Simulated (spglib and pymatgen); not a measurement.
Space group C2/m (No. 12); a = 7.4337 Å, b = 8.0538 Å, c = 5.4862 Å, α = γ = 90.00°, β = 114.30°

| atom | site | symmetry | x | y | z |
|---|---|---|---|---|---|
| Na | 4h | 2 | 0.5000 | 0.2376 | 0.5000 |
| Cr | 2a | 2/m | 0.0000 | 0.0000 | 0.0000 |
| H | 4i | m | 0.1539 | 0.5000 | 0.2179 |
| F | 8j | 1 | 0.1599 | 0.1616 | 0.2207 |
| F | 4i | m | 0.1436 | 0.0000 | 0.7777 |
| F | 4i | m | 0.0401 | 0.5000 | 0.2650 |

Problem. Compute the powder pattern for Cu Kα1 radiation (λ = 1.54056 Å).

Solution. Simulated powder pattern, Cu Kα1, λ = 1.54056 Å (kinematic, ideal powder, no thermal factors, no anomalous dispersion; the 30 strongest lines at most, above 1 %, up to 2θ = 90°):

```
2θ (°)  I/Imax (%)             hkl
------  ----------  --------------
17.09          100           (110)
20.41           74        (-1 1 1)
22.06           26           (020)
24.94           16        (-2 0 1)
26.29           46           (200)
28.41           54           (111)
28.43           86           (021)
33.53           15        (-2 2 1)
34.55           12        (-1 1 2)
34.57           10           (220)
34.71           36        (-2 0 2)
37.73           17        (-1 3 1)
41.51           10        (-2 2 2)
42.84           58           (131)
42.93           56        (-3 1 2)
44.08           52           (221)
44.99           20           (040)
47.37           14        (-1 3 2)
51.16           15        (-4 0 2)
52.04           12  (311)+(-1 1 3)
52.85           27           (240)
54.46           17        (-3 1 3)
54.48           34        (-4 2 1)
55.30           24        (-2 2 3)
55.81           24           (132)
60.02           11           (023)
62.04           20  (-1 3 3)+(331)
67.28           11           (312)
73.29          8.8        (-5 3 2)
85.69          9.0        (-2 4 4)
```

The structure is the DFT-relaxed one (GGA, GGA+U or r2SCAN) of Materials Project entry mp-973225. By spglib and pymatgen, symprec 0.01 Å.
